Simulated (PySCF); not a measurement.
Gas-phase reaction: GeF2 + GeO2 → Ge2O2 + 2 F

Energies from PySCF, thermal terms from the rigid-rotor harmonic-oscillator model, ideal gas at 1 bar. † marks an energy on the PBE0/def2-TZVP geometry and frequencies; other levels use their own. Open shells (unrestricted): F (multiplicity 2); the rest are closed-shell singlets. Spin-orbit splitting is ignored; it lowers the true energy and changes the entropy of F. B3LYP is the form with VWN-RPA correlation. Ge: all electrons, no relativistic terms. GeO2, Ge2O2: computed as isolated molecules; such fragments, hydroxides, amides, oligomers or adducts are transient or little studied in the gas.

PBE/def2-SVP gives ΔH°(298 K) = 547 kJ.

Q: What do ωB97X-V/def2-TZVP†, HF/def2-TZVP†, B3LYP/def2-TZVP† give?

A: ωB97X-V/def2-TZVP†: 476 kJ; HF/def2-TZVP†: 172 kJ; B3LYP/def2-TZVP†: 491 kJ. For scale, ΔH°(298 K) is 547 kJ at this level, 467 kJ at ωB97M-V/def2-TZVP†, and runs from 145 to 652 kJ over the 20 levels computed († marks an energy on the PBE0/def2-TZVP geometry).
